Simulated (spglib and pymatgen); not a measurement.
Space group I4₁/amd, origin choice 1 (No. 141); a = 5.5471 Å, b = 5.5471 Å, c = 11.2894 Å, α = 90.00°, β = 90.00°, γ = 90.00°

```json
[
 {"atom": "Li", "site": "4b", "symmetry": "-4m2", "x": "0.0000", "y": "0.0000", "z": "0.5000"},
 {"atom": "Sm", "site": "4a", "symmetry": "-4m2", "x": "0.0000", "y": "0.0000", "z": "0.0000"},
 {"atom": "S", "site": "8e", "symmetry": "2mm.", "x": "0.0000", "y": "0.0000", "z": "0.2471"}
]
```

Expand the sites to the full conventional cell.

16 atoms, in fractional coordinates:

```csv
atom,x,y,z
Li,0.0000,0.0000,0.5000
Li,0.0000,0.5000,0.7500
Li,0.5000,0.0000,0.2500
Li,0.5000,0.5000,0.0000
Sm,0.0000,0.0000,0.0000
Sm,0.0000,0.5000,0.2500
Sm,0.5000,0.0000,0.7500
Sm,0.5000,0.5000,0.5000
S,0.0000,0.0000,0.2471
S,0.0000,0.0000,0.7529
S,0.0000,0.5000,0.0029
S,0.0000,0.5000,0.4971
S,0.5000,0.0000,0.5029
S,0.5000,0.0000,0.9971
S,0.5000,0.5000,0.2529
S,0.5000,0.5000,0.7471
```

The structure is the DFT-relaxed one (GGA, GGA+U or r2SCAN) of Materials Project entry mp-34477. Analysis: spglib and pymatgen, 0.01 Å.
